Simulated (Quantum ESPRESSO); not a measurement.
```
CELL_PARAMETERS angstrom
      0.00000     4.69285     4.69285
      4.69285     0.00000     4.69285
      4.69285     4.69285     0.00000
ATOMIC_POSITIONS crystal
  Cs 0.25000 0.25000 0.25000
  Cs 0.75000 0.75000 0.75000
  In 0.50000 0.50000 0.50000
  In 0.00000 0.00000 0.00000
  F  0.22296 0.22296 0.77704
  F  0.77704 0.77704 0.22296
  F  0.77704 0.22296 0.22296
  F  0.22296 0.77704 0.77704
  F  0.22296 0.77704 0.22296
  F  0.77704 0.22296 0.77704
```
The cell comes from the Materials Project (a computed structure). It is CsInF3 in Fm-3m; whether this form has been observed was not checked. Stability against distortions was not tested. Forces on the atoms reach 0.17 eV/Å at this level.

A lattice sum over point charges, one formal value an element (Cs +1, In +2, F -1), with no Sternheimer factor, costs far less than a self-consistent run. Taken along the main axis of each site's self-consistent tensor, it gives:

```csv
site,"V along that axis, point charges (a.u.)"
"F (atoms 5, 6, 7, 8, 9, 10)",0.066
```

Q: How do the values of PBE PAW (JTH datasets; density from pw.x of a modified build of Quantum ESPRESSO, gradients reconstructed from it by a script) compare?

A: 
```tsv
site	Vzz, PAW (a.u.)	PAW over point charges
F	0.860	13
```
  Cores are frozen. Against all-electron runs on small test molecules, this scheme's |Vzz| missed by −6 to +4 % (−29 % in KF) on F.
